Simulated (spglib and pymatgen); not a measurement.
## Na₃Ti₆O₁₃ structure problem

An unreduced description of a crystal follows.

```cif
data_Na3O13Ti6
_chemical_formula_sum 'Na3 O13 Ti6'
_space_group_name_H-M_alt 'P 1'
_space_group_IT_number 1
_cell_length_a 10.24301
_cell_length_b 13.30972
_cell_length_c 7.71608
_cell_angle_alpha 135.318
_cell_angle_beta 74.877
_cell_angle_gamma 144.700
loop_
_space_group_symop_operation_xyz
  'x, y, z'
loop_
_atom_site_label
_atom_site_type_symbol
_atom_site_fract_x
_atom_site_fract_y
_atom_site_fract_z
_atom_site_occupancy
Na1 Na 0.97143 0.36874 0.12112 1
Na2 Na 0.93633 0.65594 0.47852 1
Na3 Na 0.00653 0.08154 0.76372 1
O1 O 0.77033 0.09364 0.24822 1
O2 O 0.53683 0.14334 0.76492 1
O3 O 0.31183 0.11424 0.18582 1
O4 O 0.63103 0.62324 0.05642 1
O5 O 0.40603 0.59414 0.47732 1
O6 O 0.71733 0.36394 0.62452 1
O7 O 0.22553 0.37354 0.61772 1
O8 O 0.17253 0.64384 0.99402 1
O9 O 0.47143 0.36874 0.12112 1
O10 O 0.59073 0.89084 0.40462 1
O11 O 0.82723 0.84534 0.88612 1
O12 O 0.35213 0.84664 0.83762 1
O13 O 0.11563 0.89214 0.35612 1
Ti1 Ti 0.63753 0.10744 0.52762 1
Ti2 Ti 0.59323 0.39864 0.90742 1
Ti3 Ti 0.30533 0.63004 0.71462 1
Ti4 Ti 0.34963 0.33884 0.33482 1
Ti5 Ti 0.69173 0.82844 0.14022 1
Ti6 Ti 0.25113 0.90904 0.10202 1
```

Question: What is the symmetry of this crystal? Give space group, standard cell and sites.

Answer: Monoclinic, point group 2/m, Pearson symbol mS44; the primitive cell holds 22 atoms. Sites, in one of the equivalent choices of origin:

Space group C2/m (No. 12); a = 14.963 Å, b = 3.778 Å, c = 9.521 Å, α = γ = 90.00°, β = 100.91°

```json
[
 {"atom": "Na", "site": "4i", "symmetry": "m", "x": "0.4649", "y": "0.0000", "z": "0.1777"},
 {"atom": "Na", "site": "2d", "symmetry": "2/m", "x": "0.0000", "y": "0.5000", "z": "0.5000"},
 {"atom": "Ti", "site": "4i", "symmetry": "m", "x": "0.1218", "y": "0.0000", "z": "0.0919"},
 {"atom": "Ti", "site": "4i", "symmetry": "m", "x": "0.1661", "y": "0.0000", "z": "0.4274"},
 {"atom": "Ti", "site": "4i", "symmetry": "m", "x": "0.2203", "y": "0.0000", "z": "0.7606"},
 {"atom": "O", "site": "4i", "symmetry": "m", "x": "0.2459", "y": "0.0000", "z": "0.2507"},
 {"atom": "O", "site": "4i", "symmetry": "m", "x": "0.0654", "y": "0.0000", "z": "0.2908"},
 {"atom": "O", "site": "4i", "symmetry": "m", "x": "0.2989", "y": "0.0000", "z": "0.5740"},
 {"atom": "O", "site": "4i", "symmetry": "m", "x": "0.1193", "y": "0.0000", "z": "0.5972"},
 {"atom": "O", "site": "4i", "symmetry": "m", "x": "0.1442", "y": "0.5000", "z": "0.1208"},
 {"atom": "O", "site": "4i", "symmetry": "m", "x": "0.3404", "y": "0.5000", "z": "0.0949"},
 {"atom": "O", "site": "2a", "symmetry": "2/m", "x": "0.0000", "y": "0.0000", "z": "0.0000"}
]
```

The structure is the DFT-relaxed one (GGA, GGA+U or r2SCAN) of Materials Project entry mp-1190392. (spglib and pymatgen; tolerance 0.01 Å.)
